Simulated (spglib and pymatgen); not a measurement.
Input:

```
NaTaAl(PO4)3
1.0
    4.27516     2.46826     7.40820
   -4.27516     2.46826     7.40820
    0.00000    -4.93652     7.40820
Na Ta Al P O
2 2 2 6 24
Cartesian
  0.00000   0.00000  11.24121
  0.00000   0.00000   0.12890
  0.00000   0.00000   7.91196
  0.00000   0.00000  19.02427
  0.00000   0.00000  14.36821
  0.00000   0.00000   3.25591
  3.13754  -0.30434   9.21655
 -1.83233  -2.56502   9.21655
 -1.30520   2.86935   9.21655
  1.83233   2.37151  12.92065
 -2.96995   0.40109  12.92065
  1.13762  -2.77260  12.92065
 -0.56817   1.48713  15.39573
  1.57197  -0.25152  15.39573
 -1.00381  -1.23561  15.39573
  2.70318   2.21675  11.69163
 -3.27135   1.23265  11.69163
  0.56817  -3.44940  11.69163
  0.62503  -1.47602   6.79110
 -1.59079   0.19672   6.79110
  0.96576   1.27930   6.79110
 -2.68437  -2.27154  10.49520
  3.30940  -1.18896  10.49520
 -0.62503   3.46050  10.49520
 -1.48177   0.21918  13.13919
  0.93070   1.17366  13.13919
  0.55107  -1.39284  13.13919
 -0.93070  -3.76287   9.43509
  3.72409   1.07542   9.43509
 -2.79339   2.68744   9.43509
  1.56984  -0.18512   9.10764
 -0.94524  -1.26696   9.10764
 -0.62460   1.45208   9.10764
  0.94524   3.66957  12.81175
 -3.65055  -1.01618  12.81175
  2.70532  -2.65338  12.81175
```

Question: Find the space group, the conventional cell and the occupied Wyckoff positions.

Answer: Trigonal, point group 3m, Pearson symbol hR36; the primitive cell holds 36 atoms. Sites, in one of the equivalent choices of origin:

Space group R3c, hexagonal axes (No. 161); a = b = 8.5503 Å, c = 22.2246 Å, α = β = 90.00°, γ = 120.00°

```json
[
 {"atom": "Na", "site": "6a", "symmetry": "3.", "x": "0.0000", "y": "0.0000", "z": "0.4942"},
 {"atom": "Ta", "site": "6a", "symmetry": "3.", "x": "0.0000", "y": "0.0000", "z": "0.1440"},
 {"atom": "Al", "site": "6a", "symmetry": "3.", "x": "0.0000", "y": "0.0000", "z": "0.3535"},
 {"atom": "P", "site": "18b", "symmetry": "1", "x": "0.2922", "y": "0.0131", "z": "0.2520"},
 {"atom": "O", "site": "18b", "symmetry": "1", "x": "0.2008", "y": "0.0340", "z": "0.3073"},
 {"atom": "O", "site": "18b", "symmetry": "1", "x": "0.0266", "y": "0.1993", "z": "0.1944"},
 {"atom": "O", "site": "18b", "symmetry": "1", "x": "0.1585", "y": "0.1881", "z": "0.4088"},
 {"atom": "O", "site": "18b", "symmetry": "1", "x": "0.1961", "y": "0.1711", "z": "0.0902"}
]
```

The structure is the DFT-relaxed one (GGA, GGA+U or r2SCAN) of Materials Project entry mp-2713437. Analysis: spglib and pymatgen, 0.01 Å.
